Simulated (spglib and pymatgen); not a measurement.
Data:

```xyz
16
Lattice="9.0770 -2.1319 0.0000 9.0770 2.1319 0.0000 -1.4781 0.0000 10.5489" Properties=species:S:1:pos:R:3 pbc="T T T"
La     4.5486     0.0000     8.9805
La    12.1273     0.0000     1.5684
La    10.4587     0.0000     5.1730
La     6.2171     0.0000     5.3759
La     8.4982     0.0000     8.7641
La     8.1777     0.0000     1.7848
Si     1.0857     0.0000     0.5407
Si    15.5901     0.0000    10.0081
Si    15.4872     0.0000     7.6256
Si     1.1887     0.0000     2.9233
Si    -0.5700     0.0000     6.4483
Si    17.2459     0.0000     4.1006
Cl    13.4626     0.0000     4.1332
Cl     3.2133     0.0000     6.4157
Cl    11.4774     0.0000     9.2163
Cl     5.1985     0.0000     1.3325
```

### Question
Reduce this cell to its standard setting and name the space group.

### Answer
Monoclinic, point group 2/m, Pearson symbol mS32; the primitive cell holds 16 atoms. Sites, in one of the equivalent choices of origin:

Space group C2/m (No. 12); a = 18.154 Å, b = 4.264 Å, c = 10.652 Å, α = 90.00°, β = 97.98°, γ = 90.00°

| atom | site | symmetry | x | y | z |
|---|---|---|---|---|---|
| La | 4i | m | 0.1801 | 0.5000 | 0.1487 |
| La | 4i | m | 0.3840 | 0.0000 | 0.5096 |
| La | 4i | m | 0.4642 | 0.0000 | 0.1692 |
| Si | 4i | m | 0.0640 | 0.0000 | 0.0513 |
| Si | 4i | m | 0.0880 | 0.0000 | 0.2771 |
| Si | 4i | m | 0.0184 | 0.0000 | 0.6113 |
| Cl | 4i | m | 0.2265 | 0.0000 | 0.6082 |
| Cl | 4i | m | 0.2966 | 0.0000 | 0.1263 |

Structure: Materials Project mp-29559, relaxed with DFT. By spglib and pymatgen, symprec 0.01 Å.
